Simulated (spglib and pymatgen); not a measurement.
Space group Pnma (No. 62); a = 5.6733 Å, b = 7.9383 Å, c = 5.5686 Å, α = 90.00°, β = 90.00°, γ = 90.00°

```json
[
 {"atom": "La", "site": "4c", "symmetry": ".m.", "x": "0.0474", "y": "0.2500", "z": "0.9924"},
 {"atom": "Ti", "site": "4b", "symmetry": "-1", "x": "0.0000", "y": "0.0000", "z": "0.5000"},
 {"atom": "O", "site": "8d", "symmetry": "1", "x": "0.2108", "y": "0.5368", "z": "0.2085"},
 {"atom": "O", "site": "4c", "symmetry": ".m.", "x": "0.4867", "y": "0.2500", "z": "0.0686"}
]
```

In the conventional cell, repeated periodically, the O atom at (0.4867, 0.2500, 0.0686) of the first cell is removed; no atom relaxes.

**Question.** Which space group has the crystal after this change?

**Answer.** Monoclinic, point group m (order 2, from 8), Pearson symbol mP19. (No energy is implied.) Sites in one of the equivalent settings:

Space group Pm (No. 6); a = 5.5686 Å, b = 7.9383 Å, c = 5.6733 Å, α = β = γ = 90.00°

```tsv
atom	site	symmetry	x	y	z
La	1a	m	0.0076	0.0000	0.9526
La	1b	m	0.9924	0.5000	0.0474
La	1b	m	0.5076	0.5000	0.5474
La	1a	m	0.4924	0.0000	0.4526
Ti	2c	1	0.0000	0.2500	0.5000
Ti	2c	1	0.5000	0.2500	0.0000
O	2c	1	0.7085	0.2868	0.2892
O	2c	1	0.2915	0.2132	0.7108
O	2c	1	0.2085	0.2132	0.2108
O	2c	1	0.7915	0.2868	0.7892
O	1a	m	0.9314	0.0000	0.5133
O	1a	m	0.5686	0.0000	0.0133
O	1b	m	0.4314	0.5000	0.9867
```

The structure is the DFT-relaxed one (GGA, GGA+U or r2SCAN) of Materials Project entry mp-22013. Worked out with spglib and pymatgen to 0.01 Å.
